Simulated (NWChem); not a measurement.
Isomers of C2H6F2Si, each optimised at PBE0/def2-SVP with NWChem, gas phase unless a solvent is named. Flexible species stand in one conformer each, which need not be the lowest.  Shieldings are non-relativistic GIAO values without spin-orbit effects.

A: C([SiH2]C)(F)F
B: C[C@@H](F)[SiH2]F
C: C[Si](F)(F)C
D: CC(F)(F)[SiH3]

### Question
Rank them by 29Si shift against tetramethylsilane, PBE0/pcSseg-1 (ppm), lowest first.

### Answer
D (-64.8), A (-42.1), B (4.0), C (18.9)
